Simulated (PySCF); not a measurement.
All values below come from B3LYP-D3(BJ)/def2-TZVP // r2SCAN-D4/def2-SVP (PySCF 2.14.0). Isolated molecules, 0 K electronic values unless said otherwise. One relaxed conformer stands for a flexible species; it need not be the lowest. B3LYP has the VWN-RPA correlation part, as in Gaussian. 

Reference species: [Zr(F)2(OH)2] (neutral, multiplicity 1).

```json
{
  "LUMO": "-0.70 eV",
  "charge on the central atom (Mulliken)": "1.82 e",
  "mean_distance_from_the_central_atom_to_its_bonded_neighbours": "1.918 Å",
  "coordination_number": "4"
}
```

Changed species: [Zr(OH)4] (4 of 4 F replaced by OH; the reference has 2 of 4 F replaced by OH).

Question: What does the change do to the LUMO, charge on the central atom (Mulliken), mean distance from the central atom to its bonded neighbours and coordination number?

Answer: the LUMO goes up by 0.43 eV, to -0.27 eV; the charge on the central atom (Mulliken) hardly moves; the mean distance from the central atom to its bonded neighbours increases by 0.015 Å, to 1.933 Å; the coordination number is nearly the same.
